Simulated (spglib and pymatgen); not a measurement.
```cif
data_CS2Ta2
_chemical_formula_sum 'Ta2 C1 S2'
_space_group_name_H-M_alt 'P-3m1'
_space_group_IT_number 164
_space_group_name_Hall '-P 3 2"'
_cell_length_a 3.28676
_cell_length_b 3.28676
_cell_length_c 8.82369
_cell_angle_alpha 90.000
_cell_angle_beta 90.000
_cell_angle_gamma 120.000
loop_
_atom_site_label
_atom_site_type_symbol
_atom_site_symmetry_multiplicity
_atom_site_Wyckoff_symbol
_atom_site_fract_x
_atom_site_fract_y
_atom_site_fract_z
_atom_site_occupancy
Ta1 Ta 2 d 0.33333 0.66667 0.13417 1
C1 C 1 a 0.00000 0.00000 0.00000 1
S1 S 2 d 0.66667 0.33333 0.31588 1
```

Problem. Do the factor-group analysis of the Γ-point phonons.

Solution. Point group -3m, 5 atoms in the primitive cell, 15 modes. Γ = 2A1g + 2Eg + 3A2u + 3Eu. Acoustic: A2u + Eu. IR active: 2A2u + 2Eu. Raman active: 2A1g + 2Eg. Silent: none. (Labels as in phonopy's character tables, standard setting.)

The structure is the DFT-relaxed one (GGA, GGA+U or r2SCAN) of Materials Project entry mp-559976. Worked out with spglib and pymatgen to 0.01 Å.
